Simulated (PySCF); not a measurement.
Ga(H)2(F)(HOMe) (CH6FGaO), SMILES CO.[F][GaH2] (of its parts, which are bonded in the computed structure), neutral, multiplicity 1.

The structure is a stationary point at TPSSh-D3(BJ)/def2-SVP. The structure was generated by enumeration; whether it is a known compound was not checked.

Level of theory: B3LYP/def2-TZVP in PySCF.

total energy: -2141.82555 hartree
highest occupied level: -7.88 eV
lowest empty level: -0.49 eV
orbital gap: 7.38 eV
dipole moment: 4.01 D
quadrupole, principal values (traceless, Buckingham form, about the centre of nuclear charge): -10.06, 0.03, 10.02 D·Å
mean static polarisability: 46.7 bohr³ (6.92 Å³)
polarisability, principal values: 41.1, 47.5, 51.5 bohr³
